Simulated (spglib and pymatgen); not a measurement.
# BaZr(BO3)2: one structure

```
CELL_PARAMETERS angstrom
      2.61162     1.50782    11.56356
     -2.61162     1.50782    11.56356
      0.00000    -3.01564    11.56356
ATOMIC_POSITIONS crystal
  Ba 0.75000 0.75000 0.75000
  Ba 0.25000 0.25000 0.25000
  Zr 0.00000 0.00000 0.00000
  Zr 0.50000 0.50000 0.50000
  B  0.63111 0.63111 0.63111
  B  0.36889 0.36889 0.36889
  B  0.86889 0.86889 0.86889
  B  0.13111 0.13111 0.13111
  O  0.33672 0.83208 0.22192
  O  0.66328 0.16792 0.77808
  O  0.22192 0.33672 0.83208
  O  0.77808 0.66328 0.16792
  O  0.83208 0.22192 0.33672
  O  0.16792 0.77808 0.66328
  O  0.27808 0.66792 0.16328
  O  0.72192 0.33208 0.83672
  O  0.66792 0.16328 0.27808
  O  0.33208 0.83672 0.72192
  O  0.16328 0.27808 0.66792
  O  0.83672 0.72192 0.33208
```

**Question.** Compute the reciprocal basis b1, b2, b3 (a_i·b_j = 2π δ_ij).

**Answer.** rows in 1/Å:
```
 1.2029   0.6945   0.1811
-1.2029   0.6945   0.1811
 0.0000  -1.3890   0.1811
```

Zone volume 0.9079 Å⁻³.

**Question.** How many irreducible k-points remain of a Γ-centred 8×8×8 mesh, with time reversal?

**Answer.** 65 of 512.

The structure is the DFT-relaxed one (GGA, GGA+U or r2SCAN) of Materials Project entry mp-559348. (spglib and pymatgen; tolerance 0.01 Å.)
